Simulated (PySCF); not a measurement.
Gas-phase reaction: Ge₂H₆ + 2 Cl ⇌ 2 GeHCl + 4 H

Energies from PySCF, thermal terms from the rigid-rotor harmonic-oscillator model, ideal gas at 1 bar. † marks an energy on the PBE0/def2-TZVP geometry and frequencies; other levels use their own. CCSD(T) freezes the core. 6-31G* has spherical d functions here. Open shells (unrestricted): Cl (multiplicity 2, electronic degeneracy 6), H (multiplicity 2); the rest are closed-shell singlets. Spin-orbit splitting is ignored; it lowers the true energy and changes the entropy of Cl. Ge: all electrons, no relativistic terms. GeHCl: computed as isolated molecules; such fragments, hydroxides, amides, oligomers or adducts are transient or little studied in the gas. CCSD(T) isn't extrapolated to the basis-set limit; its ΔH°(298 K) is 612.8 kJ in def2-SVP and 617.0 kJ in def2-TZVPP. The harmonic model lacks anharmonicity and excited electronic states, which grow with temperature; levels with a mode under 35 cm⁻¹ are left out. Internal rotation in Ge₂H₆ is treated as a harmonic vibration of one conformer, which makes the entropy rough.

ΔH° and ΔS° at 298 K: BLYP/def2-TZVP† 522 kJ, 351 J/K; CCSD(T)/def2-SVP† 613 kJ, 351 J/K; CCSD(T)/def2-TZVPP† 617 kJ, 351 J/K; HF/6-31G* 521 kJ, 354 J/K.

Q: With the heat capacities included, give log10 K (1 bar) at 500, 600, 800, 1200, 1600 K from BLYP/def2-TZVP†, CCSD(T)/def2-SVP†, CCSD(T)/def2-TZVPP†, HF/6-31G*.

A: 
| T (K) | BLYP/def2-TZVP† | CCSD(T)/def2-SVP† | CCSD(T)/def2-TZVPP† | HF/6-31G* |
|---|---|---|---|---|
| 500 | -36.0 | -45.5 | -45.9 | -35.7 |
| 600 | -26.8 | -34.7 | -35.0 | -26.5 |
| 800 | -15.2 | -21.1 | -21.4 | -14.9 |
| 1200 | -3.6 | -7.5 | -7.7 | -3.3 |
| 1600 | 2.2 | -0.8 | -0.9 | 2.5 |
